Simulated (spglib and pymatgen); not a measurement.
**Zn5SeS4 in I-4m2**

Space group I-4m2 (No. 119); a = b = 3.848 Å, c = 27.206 Å, α = β = γ = 90.00°

```tsv
atom	site	symmetry	x	y	z
Zn	4e	2mm.	0.0000	0.0000	0.3044
Zn	4e	2mm.	0.0000	0.0000	0.0977
Zn	2b	-4m2	0.0000	0.0000	0.5000
Se	2d	-4m2	0.5000	0.0000	0.2500
S	4f	2mm.	0.0000	0.5000	0.1466
S	4f	2mm.	0.5000	0.0000	0.0488
```

Q: Describe the stacking of atomic layers parallel to (110) and the surface mesh of an ideal cut.

A: Surface mesh 5.442 Å × 13.873 Å, angle 101.3°, area 74.03 Å². The stacking repeats (up to a lateral shift) every 2.721 Å. Layers (atoms within 0.1 Å grouped), per mesh:

```json
[
 {"layer": "1", "height (Å)": "0.00", "atoms": "S4 Se", "gap to next (Å)": "1.36"},
 {"layer": "2", "height (Å)": "1.36", "atoms": "Zn5", "gap to next (Å)": "1.36"}
]
```

Coordinates from mp-1215580 of the Materials Project (computed, not measured). (spglib and pymatgen; tolerance 0.01 Å.)
